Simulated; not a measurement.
Unnamed-code run on the (001) slab of CoO (cut from a parent of space group no. 225; 8 atoms in the cell): self-consistent single point.

Method: PBE (plane waves, PAW; the unnamed code).

The change in words: vacuum of 5 angstrom (first run: 14 Å). Reference geometry:
```
CELL_PARAMETERS angstrom
      2.99721     0.00000     0.00000
     -2.99721     2.99721     0.00000
      0.00000     0.00000    20.35799
ATOMIC_POSITIONS crystal
  Co 0.00000 0.00000 0.44795
  Co 0.00000 0.50000 0.34385
  Co 0.00000 0.00000 0.65616
  Co 0.00000 0.50000 0.55205
  O  0.00000 0.50000 0.44795
  O  0.00000 0.00000 0.34385
  O  0.00000 0.50000 0.65616
  O  0.00000 0.00000 0.55205
```
Moments meant for the start (each program seeds them in its own way; μB, in the order of the atoms Co Co Co Co O O O O): 3.0 3.0 3.0 3.0 0.0 0.0 0.0 0.0.

Reference input (self-consistent single point, DFT, PBE, plane waves, default PAW files): basis.ecutwfc = 30.9 Ry; kpoints.mp_grid.grid = 8 8 1; hamiltonian.xc = pbe; hamiltonian.pseudopotentials = {kind: paw} (the program's default PAW files); magnetization.spin_polarized = true; scf.occupations.method = fermi_dirac; scf.occupations.width = 0.0037 Ry. This run's input differs from it in these lines:

Input for the unnamed code:
```diff
@@ -4,12 +4,12 @@
     - [-2.997214, 2.997214, 0.000000]
-    - [0.000000, 0.000000, 20.357995]
+    - [0.000000, 0.000000, 11.358005]
   atoms:
-    - { symbol: Co, position: [0.000000, 0.000000, 0.447947], spin: 3.0 }
-    - { symbol: Co, position: [0.000000, 0.500000, 0.343845], spin: 3.0 }
-    - { symbol: Co, position: [0.000000, 0.000000, 0.656155], spin: 3.0 }
-    - { symbol: Co, position: [0.000000, 0.500000, 0.552053], spin: 3.0 }
-    - { symbol: O, position: [1.000000, 0.500000, 0.447947] }
-    - { symbol: O, position: [0.000000, 0.000000, 0.343845] }
-    - { symbol: O, position: [1.000000, 0.500000, 0.656155] }
-    - { symbol: O, position: [0.000000, 0.000000, 0.552053] }
+    - { symbol: Co, position: [0.000000, 0.000000, 0.406701], spin: 3.0 }
+    - { symbol: Co, position: [1.000000, 0.500000, 0.220109], spin: 3.0 }
+    - { symbol: Co, position: [0.000000, 0.000000, 0.779891], spin: 3.0 }
+    - { symbol: Co, position: [1.000000, 0.500000, 0.593299], spin: 3.0 }
+    - { symbol: O, position: [0.000000, 0.500000, 0.406701] }
+    - { symbol: O, position: [0.000000, 0.000000, 0.220109] }
+    - { symbol: O, position: [0.000000, 0.500000, 0.779891] }
+    - { symbol: O, position: [0.000000, 0.000000, 0.593299] }
 basis:
```

Log, with long lists cut:

```
SCF iter   1: F=—  HF=-22765.156560 eV  |F-HF|=—  |Δ(HF+E_count)|=         —  Δρ=1.59e-1 (↑4.31e-2 ↓1.59e-1)  dr2=2.73e1  dr2_m=4.52e0  M=8.755 μB ∫|m|=8.755 μB  β_m=0.30  ethr=3.10e-3  ⟨swp⟩=6.5  Hψ=6893  notcnv=0  defer=4
Mixer restart at iter 1: flushing history
all-band conjugate gradients solve this SCF's bands
preconditioner: auto → none
   [... lines left out ...]
SCF iter  21: F=—  HF=-22767.806914 eV  |F-HF|=—  |Δ(HF+E_count)|=   2.29e-8  Δρ=6.50e-6 (↑2.83e-6 ↓6.50e-6)  dr2=4.25e-8  dr2_m=6.18e-9  M=11.725 μB ∫|m|=11.786 μB  β_m=0.47  ethr=1.70e-10  ⟨swp⟩=2.2  Hψ=3128  notcnv=0  defer=222
SCF iter  22: F=-22767.806914 eV  HF=-22767.806914 eV  |F-HF|=6.72e-8  |Δ(HF+E_count)|=   1.03e-8  Δρ=7.08e-6 (↑1.40e-6 ↓7.08e-6)  dr2=7.61e-8  dr2_m=1.06e-8  M=11.725 μB ∫|m|=11.786 μB  ethr=4.62e-11  ⟨swp⟩=9.5  Hψ=8027  notcnv=0
SCF 1 converged in 22 iterations: F = -22767.806914 eV  dr2 = 7.61e-8
Crystal: 8 atoms, lattice volume = 102.032 Å³
Symmetry: 4 space group operations
k-points: 21 of 64
Initial density: read from a saved state, or passed on in memory by an earlier SCF of this step, an earlier step, the calling program or the single point that …
Starting moments: Σ|m| = 12 μB on 4 of 8 sites; this step starts from the density that it was given
Initial wavefunctions: those read from a saved state, or passed on in memory by an earlier step or the calling program
iter 1 solved again at ethr=8.27e-11 eV; its pass at ethr=1.09e-6 eV (dr2=7.60e-8 eV) is discarded
   [... lines left out ...]
preconditioner: auto → none
Crystal: 8 atoms, lattice volume = 102.032 Å³
preconditioner: auto → none
Crystal: 8 atoms, lattice volume = 102.032 Å³
preconditioner: auto → none
Crystal: 8 atoms, lattice volume = 102.032 Å³
preconditioner: auto → none
WARN: an SCF from antiferromagnetic starting moments (3.00, -3.00, -3.00, 3.00, 0.00, 0.00, 0.00, 0.00 Bohr magnetons, atom by atom) was not made, by what the …
Absolute magnetization: 11.7800 μB (∫|ρ↑−ρ↓|, with the PAW one-centre terms)
Free energy (F): -22767.810638 eV
   [... lines left out ...]
  atom   8  O     -0.00158944    -0.00158944     0.09894690
--- Stress (GPa, compression-positive) ---
       -6.978392       0.253242       0.049211
        0.253242      -6.978392       0.049211
        0.049218       0.049218       0.367048
  P = ⅓ Tr σ = -4.5299 GPa (-45.299 kbar)
  The stress holds the Pulay correction. Without it, at fixed plane waves, as pw.x and ABINIT print it: P = -5.0828 GPa
```

The run converged, with 41 iterations in all over 3 SCF loops. 

The starting cell has typed, rounded lattice constants, without a prior relaxation at this level. The slab is cut from that crystal, and its faces are unrelaxed. Its lattice was rescaled by up to half a per cent. The program's own search went on from the first solution to a lower state. The program warned that, by what it read of turns of the moments, another magnetic order lies lower.

These are the values that this program gave, and no reference: magnetic slabs can end in a higher state.

Cost on one core of a shared machine: roughly 6 min.
